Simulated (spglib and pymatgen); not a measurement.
Space group P6₃/mmc (No. 194); a = 5.7674 Å, b = 5.7674 Å, c = 14.1454 Å, α = 90.00°, β = 90.00°, γ = 120.00°

| atom | site | symmetry | x | y | z |
|---|---|---|---|---|---|
| Ba | 4f | 3m. | 0.3333 | 0.6667 | 0.0895 |
| Ba | 2b | -6m2 | 0.0000 | 0.0000 | 0.2500 |
| Ni | 2a | -3m. | 0.0000 | 0.0000 | 0.0000 |
| Ru | 4f | 3m. | 0.6667 | 0.3333 | 0.1530 |
| O | 12k | .m. | 0.3401 | 0.1701 | 0.0822 |
| O | 6h | mm2 | 0.5160 | 0.0320 | 0.2500 |

Compute the powder pattern for Cu Kα radiation (λ = 1.54184 Å).

Simulated powder pattern, Cu Kα, λ = 1.54184 Å (kinematic, ideal powder, no thermal factors, no anomalous dispersion; the 30 strongest lines at most, above 1 %, up to 2θ = 90°):

```csv
2θ (°),d (Å),I/Imax (%),hkl
18.84,4.710,4.8,(1 0 -1 1)
21.78,4.080,4.5,(1 0 -1 2)
25.99,3.429,20,(1 0 -1 3)
30.98,2.886,59,(1 0 -1 4)
31.01,2.884,100,(1 1 -2 0)
36.50,2.462,18,(1 0 -1 5)
38.17,2.358,4.1,(0006)
38.22,2.355,7.5,(2 0 -2 2)
40.36,2.235,4.0,(1 1 -2 4)
40.89,2.207,17,(2 0 -2 3)
44.41,2.040,35,(2 0 -2 4)
48.60,1.873,7.2,(1 0 -1 7)
48.63,1.872,12,(2 0 -2 5)
52.19,1.753,5.2,(2 1 -3 3)
55.10,1.667,3.5,(1 0 -1 8)
55.15,1.665,22,(2 1 -3 4)
55.17,1.665,19,(3 0 -3 0)
58.78,1.571,6.1,(2 0 -2 7)
58.80,1.570,10,(2 1 -3 5)
61.89,1.499,7.2,(1 0 -1 9)
64.58,1.443,4.3,(2 0 -2 8)
64.64,1.442,18,(2 2 -4 0)
67.95,1.379,6.1,(2 1 -3 7)
70.84,1.330,7.6,(2 0 -2 9)
73.41,1.290,9.9,(3 1 -4 4)
76.58,1.244,4.1,(3 1 -4 5)
79.32,1.208,6.7,(2 1 -3 9)
81.80,1.177,5.1,(4 0 -4 4)
84.86,1.143,3.0,(3 1 -4 7)
89.91,1.091,6.7,(1 1 -2 12)
```

Structure: Materials Project mp-22363, relaxed with DFT. Worked out with spglib and pymatgen to 0.01 Å.
